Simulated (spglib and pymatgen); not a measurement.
Total pair distribution g(r) of the ideal crystal, all pairs weighted alike, broadened by a Gaussian of σ = 0.08 Å:

```
r (Å)  g(r)
-----  ----
1.7    0.00
1.8    0.18
1.9    1.65
2.0    3.56
2.1    2.61
2.2    0.91
2.3    0.10
2.4    0.04
2.5    0.15
2.6    0.23
2.7    0.94
2.8    2.10
2.9    2.20
3.0    1.91
3.1    0.86
3.2    0.30
3.3    0.21
3.4    0.44
3.5    0.87
3.6    1.74
3.7    2.28
3.8    1.05
3.9    0.33
4.0    0.42
4.1    0.56
4.2    1.26
4.3    1.13
4.4    0.33
4.5    0.35
4.6    0.91
4.7    2.07
4.8    2.29
4.9    0.91
5.0    0.43
5.1    1.41
5.2    1.78
5.3    0.60
5.4    0.11
5.5    0.50
5.6    1.36
5.7    1.73
5.8    1.00
5.9    0.93
6.0    1.64
```

Question: Which structure gives this pair distribution?
(A) NaTaO3, Pnma (No. 62), a = 5.5200 Å, b = 7.7747 Å, c = 5.4539 Å, α = β = γ = 90.00°
(B) Ta2CuO6, P4₂/mnm (No. 136), a = b = 4.7946 Å, c = 9.1649 Å, α = β = γ = 90.00°
(C) Ta3(CuS3)2, Cmc2₁ (No. 36), a = 3.3617 Å, b = 17.4385 Å, c = 13.0074 Å, α = β = γ = 90.00°

Answer: B, Ta2CuO6, P4₂/mnm (No. 136), a = b = 4.7946 Å, c = 9.1649 Å, α = β = γ = 90.00°

Other candidates: NaTaO3, DFT-relaxed, Materials Project mp-3858; Ta3(CuS3)2, DFT-relaxed, Materials Project mp-1218053.

Structure: Materials Project mp-22010, relaxed with DFT. Worked out with spglib and pymatgen to 0.01 Å.
